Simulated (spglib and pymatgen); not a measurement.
Simulated powder pattern, Co Kα, λ = 1.79026 Å (kinematic, ideal powder, no thermal factors, no anomalous dispersion; the 14 strongest lines at most, above 1 %, up to 2θ = 90°):

```tsv
2θ (°)	I/Imax (%)
34.15	100
42.15	1.2
49.07	29
61.13	39
71.92	18
82.07	18
```

Problem. Pick the candidate that matches the pattern.
A. Ba2LuSbO6, Fm-3m (No. 225), a = b = c = 8.4270 Å, α = β = γ = 90.00°
B. Ba2SmSbO6, Fm-3m (No. 225), a = b = c = 8.6233 Å, α = β = γ = 90.00°
C. Ba8Sb4H2O, I4/mmm (No. 139), a = b = 5.2627 Å, c = 37.9493 Å, α = β = γ = 90.00°

Solution. B, Ba2SmSbO6, Fm-3m (No. 225), a = b = c = 8.6233 Å, α = β = γ = 90.00°

Other candidates: Ba2LuSbO6, DFT-relaxed, Materials Project mp-1078185; Ba8Sb4H2O, DFT-relaxed, Materials Project mp-1104424.

Structure: Materials Project mp-6037, relaxed with DFT. By spglib and pymatgen, symprec 0.01 Å.
